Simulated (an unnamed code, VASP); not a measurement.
**Cross-check of HfTiTe2 between VASP and the unnamed code**

One calculation is typed for both programs; each brings its own data sets. How far apart do they land? The two relaxations start from unlike cells of this crystal (the structure described is the unnamed code's start), so only their ends are compared.

Method: plane waves, with VASP 6.6.1 beside it; PBE, in the unnamed code.

The structure was built from a prototype and need not be the compound's stable phase.

### 1. The starting structure

It takes space group P-3m1 (No. 164, trigonal). Conventional cell: a = 3.929 Å, b = 3.929 Å, c = 6.548 Å, α = 90.00°, β = 90.00°, γ = 120.00°. Nearest to Hf lie 6 Te at 2.80 Å. Te has 3 Ti at 2.80 Å and 3 Hf at 2.80 Å nearest. Nearest to Ti lie 6 Te at 2.80 Å. As first built, before any earlier steps moved the atoms or strained the cell (in the runner's words): half of the Ti replaced by Hf in the P6_3/mmc structure of TiTe. Farther neighbours and most contacts between anions are not listed.

### 2. The unnamed code: relaxation of cell and atoms, PBE

The unnamed code runs on its default PAW (the set named soft_2) files.

The relaxed volume is the usual yardstick between codes: in a stiff, nearly cubic crystal its relative difference is about their pressure difference at one cell divided by the bulk modulus.

Input file input.yaml:

```yaml
crystal:
  lattice:
    - [3.92902517, 0.0, 0.0]
    - [-1.96451258, 3.40263561, 0.0]
    - [0.0, 0.0, 6.5480344]
  atoms:
    - { symbol: Hf, position: [0.0, 0.0, 0.5] }
    - { symbol: Te, position: [0.66666667, 0.33333333, 0.75] }
    - { symbol: Te, position: [0.33333333, 0.66666667, 0.25] }
    - { symbol: Ti, position: [0.0, 0.0, 0.0] }
kpoints:
  mp_grid: { grid: [7, 7, 4] }
scf:
  occupations: { method: fermi_dirac, width: 0.05 }
hamiltonian:
  xc: pbe
  pseudopotentials: { kind: paw }
output:
  forces: true
  stress: true
relax:
  f_tol: 0.02
  max_steps: 50
  cell: {}
```

Launch:

```console
> dft run input.yaml --threads 2 --pin off --max-ram 5120MiB --backend cpu --events-out ev --progress --plain --runs-dir out
```

Numbers of over 12 decimals in the logs are rounded to 6 here.

Output:

```text
Engine: dft, x86_64-unknown-linux-gnu
Pseudopotentials: kind: paw
Pseudopotential: Hf, paw, valence charge 26, recommended cutoff 420 eV (normal), Hf.paw
Pseudopotential: Te, paw, valence charge 16, recommended cutoff 420 eV (normal), Te.paw
Pseudopotential: Ti, paw, valence charge 12, recommended cutoff 420 eV (normal), Ti.paw
Functional definition: PBE
  parameter kappa = 0.804
  parameter beta = 0.066725
  exchange = pbe_x(kappa = kappa, mu = beta*pi^2/3)
  correlation = pbe_c(beta = beta)
Crystal: 4 atoms, lattice volume = 87.541 Å³
Basis set: ecut = 420 eV, 1761 PW (Γ), exchange–correlation on 54×54×90 points (8 copies of the dense FFT grid, shifted against one another)
Bands: 42, of which v1, the nominal top of the filled ones, is band 35 counted from 1 (34 counted from 0)
Symmetry: 12 space group operations
Space group: P-3m1 (ITA 164), of the structure as read, at distance tolerance 4.4e-5 Å
k-points: 28 of 196
Non-local potential: Hf, projectors of the file, l = 0: 3, l = 1: 2, l = 2: 2, l = 3: 3
Non-local potential: Te, projectors of the file, l = 0: 2, l = 1: 2, l = 2: 2, l = 3: 2
Non-local potential: Ti, projectors of the file, l = 0: 3, l = 1: 2, l = 2: 3, l = 3: 1
PAW form: soft (Blöchl's): semilocal exchange-correlation on the pseudo side does not see the compensation charge
PAW one-centre angular grid: Hf, 590 points (default); XC on 64 Gauss nodes
PAW one-centre angular grid: Te, 590 points (default); XC on 64 Gauss nodes
PAW one-centre angular grid: Ti, 590 points (default); XC on 64 Gauss nodes
Initial density: superposition of atomic densities (neutral atoms: chi_scale 0, normalization atom), corrected by the library's trained network
Initial wavefunctions: pseudopotential atomic-orbital guess
Functional: x = pbe(κ = 0.804, μ = 0.219515), c = pbe(β = 0.066725)
SCF iter   1: F=—  HF=-32182.724218 eV  |F-HF|=—  |Δ(HF+E_count)|=         —  Δρ=3.38e-3  dr2=1.69e-2  ethr=1.77e-3  ⟨swp⟩=6.4  Hψ=4325  notcnv=0
preconditioner: auto → Kerker (q_TF=auto, 2.628 Å⁻¹)  [metal: Δε(μ)=0.006 eV  Ē_g=10.004 eV  σ=0.050 eV  W_gap=0.03  n_scr=22 (ndim 8)  ℏωp=23.1 eV  f_vac=0.000  D(μ)=3.35/eV (n_scr^D=22)]
SCF iter   2: F=—  HF=-32182.723531 eV  |F-HF|=—  |Δ(HF+E_count)|=   6.86e-4  Δρ=1.97e-3  dr2=6.74e-3  ethr=2.41e-5  ⟨swp⟩=2.0  Hψ=1746  notcnv=0
SCF iter   3: F=—  HF=-32182.723587 eV  |F-HF|=—  |Δ(HF+E_count)|=   5.56e-5  Δρ=4.03e-4  dr2=1.76e-4  ethr=9.63e-6  ⟨swp⟩=2.0  Hψ=1587  notcnv=0
SCF iter   4: F=—  HF=-32182.723424 eV  |F-HF|=—  |Δ(HF+E_count)|=   1.63e-4  Δρ=2.80e-4  dr2=9.08e-5  ethr=2.52e-7  ⟨swp⟩=2.7  Hψ=2223  notcnv=0
SCF iter   5: F=—  HF=-32182.723402 eV  |F-HF|=—  |Δ(HF+E_count)|=   2.23e-5  Δρ=1.24e-4  dr2=2.50e-5  ethr=1.30e-7  ⟨swp⟩=2.0  Hψ=1611  notcnv=0
SCF iter   6: F=—  HF=-32182.723399 eV  |F-HF|=—  |Δ(HF+E_count)|=   2.74e-6  Δρ=3.13e-5  dr2=1.54e-6  ethr=3.57e-8  ⟨swp⟩=2.0  Hψ=1483  notcnv=0
SCF iter   7: F=—  HF=-32182.723399 eV  |F-HF|=—  |Δ(HF+E_count)|=   2.00e-7  Δρ=1.26e-5  dr2=1.40e-7  ethr=2.20e-9  ⟨swp⟩=2.0  Hψ=2175  notcnv=0
SCF iter   8: F=-32182.723399 eV  HF=-32182.723399 eV  |F-HF|=5.78e-10  |Δ(HF+E_count)|=  7.57e-10  Δρ=2.91e-6  dr2=9.29e-9  ethr=1.43e-10  ⟨swp⟩=4.0  Hψ=3891  notcnv=0
SCF 1 converged in 8 iterations: F = -32182.723399 eV  dr2 = 9.29e-9
  greatest PAW one-centre occupation: 0.999 electrons in one spin orbital (limit 2), on the Ti atom at site 3 (counted from 0), in its partial waves of l = 0
relax step   1: F+E_penalty+E_count = -32182.72339927 eV  Δ(F+E_penalty+E_count) = +0.000e0 eV  max|allowed force component| = 1.180e0 eV/Å  Δτ_max = 0.0000 Å  P = +7.933 GPa  Ω = 87.541 Å³  (8 SCF iters, dr2 threshold 1.00e-7 eV, accepted)
[...]
relax step   9: F+E_penalty+E_count = -32183.31838897 eV  Δ(F+E_penalty+E_count) = -7.685e-4 eV  max|allowed force component| = 1.972e-2 eV/Å  Δτ_max = 0.0016 Å  P = -0.048 GPa  Ω = 89.749 Å³  energy of the carried Pulay correction = -3.860e-5 eV  (6 SCF iters, dr2 threshold 4.00e-7 eV, accepted)
[...]
relax step  10: F+E_penalty+E_count = -32183.31844413 eV  Δ(F+E_penalty+E_count) = -5.516e-5 eV  max|allowed force component| = 1.391e-4 eV/Å  Δτ_max = 0.0016 Å  P = -0.000 GPa  Ω = 89.697 Å³  energy of the carried Pulay correction = -2.777e-5 eV  (6 SCF iters, dr2 threshold 9.13e-9 eV, accepted)
[...]
relax step  11: F+E_penalty+E_count = -32183.31847285 eV  Δ(F+E_penalty+E_count) = -2.872e-5 eV  max|allowed force component| = 1.070e-4 eV/Å  Δτ_max = 0.0000 Å  P = -0.001 GPa  Ω = 89.697 Å³  stress off target by 8.33e-4 GPa  SCF on the basis re-selected at this cell (its energy is not comparable with the rows above)  (10 SCF iters)
basis re-selected at this cell: Δ(F+E_penalty+E_count) = -2.872e-5 eV, ΔP = -0.001 GPa vs the last step (what re-selecting the basis moved, of the pressure what is left beyond the Pulay correction that the steps carried, after the strain that the cell walked since its last selection, with what the two solves' SCF thresholds leave and, on support functions, any second-order correction that the steps lacked; it is no m [...]
SCF converged after 10 iterations
Free energy (F): -32183.318473 eV
Harris-Foulkes:  -32183.318473 eV  (|F-HF|=0.00e0)
Internal energy: -32183.302021 eV  (E = F + TS)
E sigma→0 (E₀):  -32183.310247 eV
Entropy (-TS):   -0.016452 eV (-4.113 meV/atom)
Fermi energy:    15.623166 eV
--- Per-component energies (eV) ---
  E_band       = -573.317307
  E_kinetic    = 1059.873432
  E_local      = -8927.291005  (includes V_loc(G=0)·N_el)
  E_nonlocal   = -1854.597496
  E_hartree    = 4627.570103
  E_xc         = -647.153013
  E_vxc        = -598.482331  (∫ρ·V_xc dr)
  E_paw        = -17301.086422  (= ΣΔE_a)
  E_vpaw       = 492.040087  (= ΣTr[D̂ρ^β])
  E_aug_tail   = -0.000200  (compensation charges beyond the density's cutoff)
  E_ewald      = -9140.617420
  E_smearing   = -0.016452  (= −TS)
  E_closure    = -0.000000  (closes the sum)
  Σ components = -32183.318473   (vs F -32183.318473, Δ=0.00e0)
--- Forces (eV/Å), atoms counted from 1 ---
  atom   1  Hf     0.00000000     0.00000000     0.00000000
  atom   2  Te    -0.00000000    -0.00000000     0.00010700
  atom   3  Te     0.00000000     0.00000000    -0.00010700
  atom   4  Ti    -0.00000000     0.00000000     0.00000000
  max |Σ_I F_I| component: 2.31e-18 eV/Å
--- Stress (GPa, compression-positive) ---
       -0.000833      -0.000000      -0.000000
       -0.000000      -0.000833      -0.000000
       -0.000000      -0.000000      -0.000137
  P = ⅓ Tr σ = -0.0006 GPa (-0.006 kbar)
--- Relaxed structure (9 steps of the walk, 9 accepted, 2 SCFs on fresh bases) ---
  F+E_penalty+E_count = -32183.31847285 eV   max|allowed force component| = 1.070e-4 eV/Å   (the final SCF, on the basis selected at the relaxed cell)
  cell:  # Å, volume = 89.6968 Å³
    - [3.686546, -2.7085956851332808e-9, -1.4850321300636995e-17]
    - [-1.843273, 3.192642, 7.425160659767624e-18]
    - [-2.4749247080549577e-17, 0, 7.620910]
  atoms:
    - { symbol: Hf, position: [0.0, 0, 0.500000] }
    - { symbol: Te, position: [0.666667, 0.333333, 0.761141] }
    - { symbol: Te, position: [0.333333, 0.666667, 0.238859] }
    - { symbol: Ti, position: [0, 0, 0.0] }
```

Wall time 18 s (2 threads of AMD EPYC 9R45 (Zen 5), shared host); peak memory 0.54 GiB.

Reading the cycles: dr2 is the Hartree energy of the density residual (eV), the measure of convergence; HF is the Harris–Foulkes estimate of the energy, which meets the free energy F at convergence.

### 3. VASP: relaxation of cell and atoms, PBE

Its own start cell and the same functional, mesh and smearing now go to VASP, with its own data sets.

Lines of VASP's logs that name or quote its potential files are left out.

Input file INCAR:

```
SYSTEM = HfTiTe2
PREC = Accurate
ENCUT = 500
EDIFF = 1E-07
NELM = 120
ISMEAR = -1
SIGMA = 0.05
LREAL = .FALSE.
ALGO = Normal
GGA = PE
NBANDS = 23
LASPH = .TRUE.
LORBIT = 11
LWAVE = .FALSE.
LCHARG = .FALSE.
ISIF = 3
IBRION = 2
NSW = 80
EDIFFG = -0.005
GGA_COMPAT = .FALSE.
NELMIN = 4
```

Input file POSCAR:

```
HfTiTe2
1.0
    3.6854405787      0.0000000384      0.0000000000
   -1.8427207251      3.1916855790      0.0000000000
    0.0000000000      0.0000000000      7.6121443872
Hf Te Ti
1 2 1
Direct
    0.0000000000      0.0000000000      0.5000000000
    0.6666668363      0.3333333333      0.7607784410
    0.3333334182      0.6666666667      0.2392217118
    0.0000000000      0.0000000000      0.0000000000
```

Input file KPOINTS:

```
Automatic mesh
0
Gamma
7 7 4
0 0 0
```

Potentials, in the order of the species: Hf_pv, Te and Ti_sv (PBE family, release 64).

Launch:

```console
> mpirun -np 1 vasp_std
```

Output:

```text
[banner, memory and clock lines left out]
running    1 mpi-ranks, on    1 nodes
 distrk:  each k-point on    1 cores,    1 groups
 distr:  one band on    1 cores,    1 groups

 POSCAR found type information on POSCAR HfTeTi
 POSCAR found :  3 types and       4 ions
 LDA part: xc-table for (Slater+PW92), standard interpolation
 POSCAR, INCAR and KPOINTS ok, starting setup
 FFT: planning ... GRIDC
 FFT: planning ... GRID_SOFT
 FFT: planning ... GRID
 WAVECAR not read
 entering main loop
       N       E                     dE             d eps       ncg     rms          rms(c)
DAV:   1     0.251238988510E+03    0.25124E+03   -0.15749E+04  1288   0.138E+03
DAV:   2    -0.602799036748E+01   -0.25727E+03   -0.24947E+03  1379   0.367E+02
DAV:   3    -0.275723140550E+02   -0.21544E+02   -0.21148E+02  2102   0.913E+01
DAV:   4    -0.283132555895E+02   -0.74094E+00   -0.73716E+00  1714   0.155E+01
DAV:   5    -0.283375834669E+02   -0.24328E-01   -0.24321E-01  1948   0.281E+00    0.391E+01
DAV:   6    -0.286265474778E+02   -0.28896E+00   -0.26398E+01  1791   0.302E+01    0.203E+01
DAV:   7    -0.294599719249E+02   -0.83342E+00   -0.56833E+01  1892   0.452E+01    0.253E+01
DAV:   8    -0.278394861002E+02    0.16205E+01   -0.12464E+01  1511   0.116E+01    0.107E+01
DAV:   9    -0.265825792619E+02    0.12569E+01   -0.36296E+00  1756   0.115E+01    0.306E+00
DAV:  10    -0.264602709813E+02    0.12231E+00   -0.38387E-01  1948   0.357E+00    0.181E+00
DAV:  11    -0.264457959586E+02    0.14475E-01   -0.23887E-02  1815   0.896E-01    0.148E+00
DAV:  12    -0.264379617900E+02    0.78342E-02   -0.19819E-01  1727   0.281E+00    0.962E-01
DAV:  13    -0.264323994312E+02    0.55624E-02   -0.23910E-02  1648   0.113E+00    0.277E-01
DAV:  14    -0.264323948792E+02    0.45520E-05   -0.67181E-03  1737   0.496E-01    0.129E-01
DAV:  15    -0.264321511162E+02    0.24376E-03   -0.17846E-03  1689   0.296E-01    0.946E-02
DAV:  16    -0.264321551745E+02   -0.40583E-05   -0.52708E-05  1845   0.445E-02    0.490E-02
DAV:  17    -0.264321515296E+02    0.36449E-05   -0.35160E-06  1670   0.128E-02    0.385E-02
DAV:  18    -0.264321462049E+02    0.53248E-05   -0.16052E-05  1752   0.257E-02    0.195E-02
DAV:  19    -0.264321457099E+02    0.49492E-06   -0.15748E-06  1859   0.754E-03    0.682E-03
DAV:  20    -0.264321456524E+02    0.57553E-07   -0.40914E-08   980   0.139E-03
   1 F= -.26432146E+02 E0= -.26423868E+02  d E =-.264321E+02
 curvature:   0.00 expect dE= 0.000E+00 dE for cont linesearch  0.000E+00
 trial: gam= 0.00000 g(F)=  0.110E-05 g(S)=  0.268E-04 ort = 0.000E+00 (trialstep = 0.100E+01)
 search vector abs. value=  0.279E-04
 bond charge predicted
       N       E                     dE             d eps       ncg     rms          rms(c)
DAV:   1    -0.264323705920E+02   -0.22488E-03   -0.49842E-03  1647   0.678E-01    0.179E-01
DAV:   2    -0.264326526162E+02   -0.28202E-03   -0.47497E-03  1853   0.447E-01    0.162E-01
DAV:   3    -0.264321768348E+02    0.47578E-03   -0.30098E-03  1863   0.285E-01    0.594E-02
DAV:   4    -0.264321400005E+02    0.36834E-04   -0.14367E-04  1775   0.802E-02    0.190E-02
DAV:   5    -0.264321393507E+02    0.64987E-06   -0.16706E-05  1887   0.176E-02    0.102E-02
DAV:   6    -0.264321394161E+02   -0.65432E-07   -0.22590E-06  1914   0.572E-03    0.619E-03
DAV:   7    -0.264321393270E+02    0.89057E-07   -0.94476E-07  1883   0.389E-03
   2 F= -.26432139E+02 E0= -.26423870E+02  d E =0.632534E-05
 trial-energy change:    0.000006  1 .order   -0.000001   -0.000028    0.000026
 step:   0.3344(harm=  0.5227)  dis= 0.00005  next Energy=   -26.432150 (dE=-0.439E-05)
 bond charge predicted
       N       E                     dE             d eps       ncg     rms          rms(c)
DAV:   1    -0.264322483099E+02   -0.10889E-03   -0.22234E-03  1633   0.452E-01    0.119E-01
DAV:   2    -0.264323710004E+02   -0.12269E-03   -0.20656E-03  1832   0.295E-01    0.107E-01
DAV:   3    -0.264321626864E+02    0.20831E-03   -0.13273E-03  1877   0.190E-01    0.403E-02
DAV:   4    -0.264321469771E+02    0.15709E-04   -0.65045E-05  1761   0.539E-02    0.126E-02
DAV:   5    -0.264321474570E+02   -0.47981E-06   -0.77478E-06  1901   0.120E-02    0.669E-03
DAV:   6    -0.264321482072E+02   -0.75029E-06   -0.95937E-07  1803   0.384E-03    0.415E-03
DAV:   7    -0.264321488589E+02   -0.65164E-06   -0.42830E-07  1801   0.260E-03    0.127E-03
DAV:   8    -0.264321490637E+02   -0.20480E-06   -0.12601E-07  1001   0.152E-03    0.439E-04
DAV:   9    -0.264321490937E+02   -0.30026E-07   -0.24417E-08   735   0.948E-04
   3 F= -.26432149E+02 E0= -.26423874E+02  d E =-.344132E-05
 curvature:  -0.22 expect dE=-0.644E-06 dE for cont linesearch -0.152E-06
 trial: gam=-0.05234 g(F)=  0.436E-06 g(S)=  0.248E-05 ort = 0.438E-05 (trialstep = 0.867E+00)
 search vector abs. value=  0.254E-05
 reached required accuracy - stopping structural energy minimisation
```

[end of part 1 of 2]

[Lines on the potential files, build, host, timing and source positions are cut from VASP's logs without a mark.]

[Logs are printed without paths, hosts, clocks, repeated set-up lines and the standing remarks that a program may print on its own settings, such as how far it seeks lower states.]

[Hosts, paths, dates, database ids (printed as entryN), source tags and the programs' standing remarks are cut or masked in the printed files.]

[VASP runs that did not converge can be left out without a line of their own.]
